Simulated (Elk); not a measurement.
Worked example: self-consistent single point of Ru (P-3m1, 2 atoms in the cell) in Elk.

Method: PBE, all-electron FP-LAPW, Elk's shipped species files, LAPW+lo basis (Elk).

The change in words: lattice scaled by 0.98; ngridk: 8 8 5 → 11 11 6. Reference geometry:
```yaml
crystal:
  lattice:
    - [1.35093, -2.33989, 0.00000]
    - [1.35093, 2.33989, 0.00000]
    - [0.00000, 0.00000, 4.26716]
  atoms:
    - { symbol: Ru, position: [0.33333, 0.66667, 0.26172] }
    - { symbol: Ru, position: [0.66667, 0.33333, 0.75000] }
```

Reference input (self-consistent single point, DFT, PBE, all-electron FP-LAPW, Elk's shipped species files, LAPW+lo basis): xctype = 20; rgkmax = 8; swidth = 0.00367493 Ha; ngridk = 8 8 5; gmaxvr = 14 1/bohr; nxoapwlo = 1; maxscl = 100. This run's input differs from it in these lines:

```diff
@@ -22,5 +22,5 @@
 avec
-    2.5528971307   -4.4217475368    0.0000000000
-    2.5528971307    4.4217475368    0.0000000000
-    0.0000000000    0.0000000000    8.0637637300
+    2.5018387737   -4.3333118684    0.0000000000
+    2.5018387737    4.3333118684    0.0000000000
+    0.0000000000    0.0000000000    7.9024888333
 
@@ -37,3 +37,3 @@
 ngridk
-  8 8 5
+  11 11 6
```

Output (repeated stretches shortened):

```
│ Self-consistent loop started │
│ Loop number : 1 │
 total energy                :     -9063.50615798
│ Loop number : 2 │
 total energy                :     -9063.80047838
RMS change in Kohn-Sham potential (target) :   0.1490635168     (  0.1000000000E-05)
Absolute change in total energy (target)   :   0.2943203999     (  0.1000000000E-03)
│ Loop number : 3 │
 total energy                :     -9064.02990658
RMS change in Kohn-Sham potential (target) :   0.1449532385     (  0.1000000000E-05)
Absolute change in total energy (target)   :   0.3030083042     (  0.1000000000E-03)
│ Loop number : 4 │
   [... lines left out ...]
Absolute change in total energy (target)   :   0.2564662282E-04 (  0.1000000000E-03)
│ Loop number : 14 │
 total energy                :     -9063.85437340
RMS change in Kohn-Sham potential (target) :   0.3465070589E-06 (  0.1000000000E-05)
Absolute change in total energy (target)   :   0.1039799481E-03 (  0.1000000000E-03)
│ Loop number : 15 │
 total energy                :     -9063.85436120
RMS change in Kohn-Sham potential (target) :   0.1860119842E-06 (  0.1000000000E-05)
Absolute change in total energy (target)   :   0.3819693120E-04 (  0.1000000000E-03)
Convergence targets achieved

│ Loop number : 16 │

Energies :
 Fermi                       :     0.556572549466
 total energy                :     -9063.85435221

Density of states at Fermi energy :    46.74351910
 (states/Hartree/unit cell)

Estimated indirect band gap :   0.1683135183E-03
 from k-point     54 to k-point     13
Estimated direct band gap   :   0.7770323554E-02
 at k-point     47

Charges :
 core                        :    56.00000000
 valence                     :    32.00000000
 interstitial                :    2.910271937
 muffin-tins (core leakage)
  species :    1 (Ru)
   atom    1                 :    42.54486403     (  0.2298597543E-06)
   atom    2                 :    42.54486403     (  0.2298597543E-06)
 total in muffin-tins        :    85.08972806
 total calculated charge     :    88.00726813
 total charge                :    88.00000000
 error                       :   0.7268130503E-02

│ Self-consistent loop stopped │
```

The run converged in 16 iterations. The count includes the last loop, which Elk runs after its targets are met. 

The starting cell has typed, rounded lattice constants, without a prior relaxation at this level. Its lattice was rescaled by up to half a per cent. One atom was moved a little off its site on purpose. For this run, on top of that: lattice scaled by 0.98. Spin polarisation is off. Values depend on the basis (sphere radii, cutoffs, local orbitals), which need not be converged. The log's line on a gap gives a spacing of levels on this mesh, which the program prints for metals too.
